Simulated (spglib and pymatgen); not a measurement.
```yaml
crystal:
  lattice:
    - [4.72160, 0.00000, 0.00000]
    - [-2.36080, 4.08903, 0.00000]
    - [0.00000, 0.00000, 7.41090]
  atoms:
    - { symbol: Dy, position: [0.00000, 0.00000, 0.50000] }
    - { symbol: Dy, position: [0.00000, 0.00000, 0.00000] }
    - { symbol: Sn, position: [0.66667, 0.33333, 0.75000] }
    - { symbol: Sn, position: [0.33333, 0.66667, 0.25000] }
    - { symbol: Au, position: [0.66667, 0.33333, 0.25000] }
    - { symbol: Au, position: [0.33333, 0.66667, 0.75000] }
```

Question: Give the reciprocal lattice vectors (with 2π) and the volume of the Brillouin zone.

Answer: rows in 1/Å:
```
1.3307  0.7683  0.0000
0.0000  1.5366  0.0000
0.0000  0.0000  0.8478
```

Zone volume 1.734 Å⁻³.

Question: Reduce the Γ-centred 8×8×5 Monkhorst–Pack mesh by symmetry and time reversal: how many points are left?

Answer: 30 of 320.

Structure: Materials Project mp-1072501, relaxed with DFT. (spglib and pymatgen; tolerance 0.01 Å.)
